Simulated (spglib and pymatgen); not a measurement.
Space group I4mm (No. 107); a = b = 4.228 Å, c = 9.809 Å, α = β = γ = 90.00°

```csv
atom,site,symmetry,x,y,z
Nd,2a,4mm,0.0000,0.0000,0.9999
Si,2a,4mm,0.0000,0.0000,0.4135
Si,4b,2mm.,0.0000,0.5000,0.2630
Rh,2a,4mm,0.0000,0.0000,0.6545
```

Question: How many optical modes are there at Γ, of which symmetry, and which show in IR and Raman spectra?

Answer: Point group 4mm, 5 atoms in the primitive cell, 15 modes. Γ = 4A1 + B1 + 5E. Acoustic: A1 + E. IR active: 3A1 + 4E. Raman active: 3A1 + B1 + 4E. Silent: none. (Labels as in phonopy's character tables, standard setting.)

Structure: Materials Project mp-1070321, relaxed with DFT. (spglib and pymatgen; tolerance 0.01 Å.)
